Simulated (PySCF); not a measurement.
Gas-phase reaction: 5 H₃SiOH + 2 C₂H₃ (vinyl) → 3 H₃SiOCH₃ + 2 SiH₄ + CO₂

Computed with PySCF (xtb for GFN2) and rigid-rotor harmonic-oscillator thermochemistry at 1 bar. † marks an energy on the PBE0/def2-TZVP geometry and frequencies; other levels use their own. 6-31G* has spherical d functions here. Open shells (unrestricted): C₂H₃ (vinyl) (multiplicity 2); the rest are closed-shell singlets. GFN2 has no spin-polarisation term. B3LYP is the form with VWN-RPA correlation. H₃SiOH: computed as isolated molecules; such fragments, hydroxides, amides, oligomers or adducts are transient or little studied in the gas. The harmonic model lacks anharmonicity and excited electronic states, which grow with temperature; levels with a mode under 35 cm⁻¹ are left out. Internal rotation in H₃SiOH, H₃SiOCH₃ is treated as a harmonic vibration of one conformer, which makes the entropy rough.

```csv
level,"ΔE electronic, kJ","ΔH°(298 K), kJ","ΔS°(298 K), J/K","ΔG°(2000 K), kJ"
B3LYP/6-31G*,-461,-437,-238,63
GFN2-xTB,-567,-540,-234,-45
M06-2X/def2-TZVP†,-303,-283,-237,216
PBE/def2-SVP,-443,-422,-238,75
PBE0/def2-TZVP,-324,-304,-237,196
r2SCAN/def2-TZVP†,-301,-280,-237,219
LDA/def2-TZVP†,-401,-380,-237,119
```
ΔH° is lowest at GFN2-xTB and highest at r2SCAN/def2-TZVP†. No reference value is set beside these.
